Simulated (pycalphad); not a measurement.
Effect of Al content in Cu-Al

Source of the numbers: pycalphad with the COST 507 light-alloy database (1999); pressure 1 atm. The data set is of 1999 and partly superseded. Phase fractions are per mole of atoms.

```csv
alloy,liquidus (K),first solid,solidus (K),phases at 930 K
Cu-3.384Al (wt.%),1353,fcc,1352,fcc 1.00
Cu-7.098Al (wt.%),[?],fcc,[?],fcc 1.00
Cu-15.71Al (wt.%),1302,bcc,1293,"GAMMA_D83 0.92, bcc 0.08"
Cu-26.37Al (wt.%),1157,bcc,913,"ALCU_EPSILON 0.99, liquid 0.01"
```

Q: Some entries are withheld; supply them.

A: 
- Cu-7.098Al (wt.%), liquidus (K): 1326
- Cu-7.098Al (wt.%), solidus (K): 1317

Database names, with the compositions (at.%) that they take in these runs: GAMMA_D83: Cu 69 Al 31; ALCU_EPSILON: Cu 54-57 Al 43-46.
